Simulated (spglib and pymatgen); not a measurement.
CrCoGe in P6₃/mmc

Space group P6₃/mmc (No. 194); a = b = 4.101 Å, c = 5.104 Å, α = β = 90.00°, γ = 120.00°

| atom | site | symmetry | x | y | z |
|---|---|---|---|---|---|
| Cr | 2a | -3m. | 0.0000 | 0.0000 | 0.0000 |
| Co | 2c | -6m2 | 0.3333 | 0.6667 | 0.2500 |
| Ge | 2d | -6m2 | 0.6667 | 0.3333 | 0.2500 |

Do the factor-group analysis of the Γ-point phonons.

Point group 6/mmm, 6 atoms in the primitive cell, 18 modes. Γ = 2B1g + 2E2g + 3A2u + B2u + 3E1u + E2u. Acoustic: A2u + E1u. IR active: 2A2u + 2E1u. Raman active: 2E2g. Silent: 2B1g + B2u + E2u. (Labels as in phonopy's character tables, standard setting.)

The structure is the DFT-relaxed one (GGA, GGA+U or r2SCAN) of Materials Project entry mp-10394. (spglib and pymatgen; tolerance 0.01 Å.)
